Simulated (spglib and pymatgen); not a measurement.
Simulated powder pattern, Cu Kα, λ = 1.54184 Å (kinematic, ideal powder, no thermal factors, no anomalous dispersion; the 14 strongest lines at most, above 1 %, up to 2θ = 90°):

| 2θ (°) | I/Imax (%) |
|---|---|
| 13.91 | 34 |
| 22.76 | 8.9 |
| 26.89 | 16 |
| 28.03 | 100 |
| 32.19 | 38 |
| 32.61 | 68 |
| 46.48 | 49 |
| 46.79 | 22 |
| 54.88 | 14 |
| 55.43 | 22 |
| 57.93 | 23 |
| 74.93 | 8.7 |
| 76.85 | 10 |
| 86.68 | 12 |

Question: Which structure gives this pattern?
(A) Rb2SbBr6, I4₁/a, origin choice 1 (No. 88), a = b = 10.9829 Å, c = 22.2470 Å, α = β = γ = 90.00°
(B) Rb3SbCl6, Fm-3m (No. 225), a = b = c = 11.4016 Å, α = β = γ = 90.00°
(C) Rb2SbF5, Pnma (No. 62), a = 8.5560 Å, b = 6.3921 Å, c = 12.5369 Å, α = β = γ = 90.00°

Answer: A, Rb2SbBr6, I4₁/a, origin choice 1 (No. 88), a = b = 10.9829 Å, c = 22.2470 Å, α = β = γ = 90.00°

Other candidates: Rb3SbCl6, DFT-relaxed, Materials Project mp-1110728; Rb2SbF5, DFT-relaxed, Materials Project mp-1209567.

Coordinates from mp-568477 of the Materials Project (computed, not measured). Worked out with spglib and pymatgen to 0.01 Å.
